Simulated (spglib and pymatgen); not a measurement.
K2La2Ti3O10: one structure

Space group I4/mmm (No. 139); a = b = 3.9112 Å, c = 30.0576 Å, α = β = γ = 90.00°

| atom | site | symmetry | x | y | z |
|---|---|---|---|---|---|
| K | 4e | 4mm | 0.0000 | 0.0000 | 0.2923 |
| La | 4e | 4mm | 0.0000 | 0.0000 | 0.4284 |
| Ti | 4e | 4mm | 0.0000 | 0.0000 | 0.1399 |
| Ti | 2a | 4/mmm | 0.0000 | 0.0000 | 0.0000 |
| O | 4e | 4mm | 0.0000 | 0.0000 | 0.1986 |
| O | 8g | 2mm. | 0.0000 | 0.5000 | 0.1265 |
| O | 4e | 4mm | 0.0000 | 0.0000 | 0.0642 |
| O | 4c | mmm. | 0.0000 | 0.5000 | 0.0000 |

### Question
Compute the powder pattern for neutron radiation (λ = 1.5401 Å).

### Answer
Simulated powder pattern, neutron, λ = 1.5401 Å (kinematic, ideal powder, no thermal factors, coherent scattering alone; the 30 strongest lines at most, above 1 %, up to 2θ = 90°):

```csv
2θ (°),I/Imax (%),hkl
5.87,21,(002)
17.68,3.1,(006)
22.90,4.4,(101)
27.17,2.2,(105)
29.69,2.3,(0 0 10)
32.89,2.4,(112)
34.52,5.6,(114)
37.09,26,(116)
40.45,100,(118)
42.04,5.1,(0 0 14)
45.52,6.3,(1 0 13)
46.38,29,(200)
48.40,7.7,(0 0 16)
52.33,1.9,(211)
56.04,2.9,(2 0 10)
59.94,1.9,(2 0 12)
64.37,10,(2 0 14)
67.01,6.9,(2 1 13)
67.68,16,(220)
69.28,18,(2 0 16)
75.61,1.9,(2 2 10)
77.90,22,(1 1 22)
78.24,3.1,(314)
79.78,16,(316)
81.91,69,(318)
82.96,7.4,(2 2 14)
84.90,7.4,(1 1 24)
85.39,2.6,(3 0 13)
86.87,4.9,(2 0 22)
87.49,14,(2 2 16)
```

The structure is the DFT-relaxed one (GGA, GGA+U or r2SCAN) of Materials Project entry mp-6548. (spglib and pymatgen; tolerance 0.01 Å.)
